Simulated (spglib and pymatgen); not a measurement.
# Nb$_{3}$Sb$_{2}$Te$_{5}$ in I-43m

Space group I-43m (No. 217); a = b = c = 9.9075 Å, α = β = γ = 90.00°

```
atom  site  symmetry       x       y       z
----  ----  --------  ------  ------  ------
Nb     12e      2.mm  0.0000  0.0000  0.3427
Sb      8c       .3m  0.1666  0.1666  0.1666
Te      8c       .3m  0.3374  0.3374  0.3374
Te     12d      -4..  0.0000  0.2500  0.5000
```

**Question.** List all atoms of the conventional cell.

**Answer.** 40 atoms, in fractional coordinates:

| atom | x | y | z |
|---|---|---|---|
| Nb | 0.0000 | 0.0000 | 0.3427 |
| Nb | 0.0000 | 0.0000 | 0.6573 |
| Nb | 0.0000 | 0.3427 | 0.0000 |
| Nb | 0.0000 | 0.6573 | 0.0000 |
| Nb | 0.1573 | 0.5000 | 0.5000 |
| Nb | 0.3427 | 0.0000 | 0.0000 |
| Nb | 0.5000 | 0.1573 | 0.5000 |
| Nb | 0.5000 | 0.5000 | 0.1573 |
| Nb | 0.5000 | 0.5000 | 0.8427 |
| Nb | 0.5000 | 0.8427 | 0.5000 |
| Nb | 0.6573 | 0.0000 | 0.0000 |
| Nb | 0.8427 | 0.5000 | 0.5000 |
| Sb | 0.1667 | 0.1667 | 0.1667 |
| Sb | 0.1667 | 0.8333 | 0.8333 |
| Sb | 0.3333 | 0.3333 | 0.6667 |
| Sb | 0.3333 | 0.6667 | 0.3333 |
| Sb | 0.6667 | 0.3333 | 0.3333 |
| Sb | 0.6667 | 0.6667 | 0.6667 |
| Sb | 0.8333 | 0.1667 | 0.8333 |
| Sb | 0.8333 | 0.8333 | 0.1667 |
| Te | 0.1626 | 0.1626 | 0.8374 |
| Te | 0.1626 | 0.8374 | 0.1626 |
| Te | 0.3374 | 0.3374 | 0.3374 |
| Te | 0.3374 | 0.6626 | 0.6626 |
| Te | 0.6626 | 0.3374 | 0.6626 |
| Te | 0.6626 | 0.6626 | 0.3374 |
| Te | 0.8374 | 0.1626 | 0.1626 |
| Te | 0.8374 | 0.8374 | 0.8374 |
| Te | 0.0000 | 0.2500 | 0.5000 |
| Te | 0.0000 | 0.5000 | 0.2500 |
| Te | 0.0000 | 0.5000 | 0.7500 |
| Te | 0.0000 | 0.7500 | 0.5000 |
| Te | 0.2500 | 0.0000 | 0.5000 |
| Te | 0.2500 | 0.5000 | 0.0000 |
| Te | 0.5000 | 0.0000 | 0.2500 |
| Te | 0.5000 | 0.0000 | 0.7500 |
| Te | 0.5000 | 0.2500 | 0.0000 |
| Te | 0.5000 | 0.7500 | 0.0000 |
| Te | 0.7500 | 0.0000 | 0.5000 |
| Te | 0.7500 | 0.5000 | 0.0000 |

Coordinates from mp-569571 of the Materials Project (computed, not measured). Analysis: spglib and pymatgen, 0.01 Å.
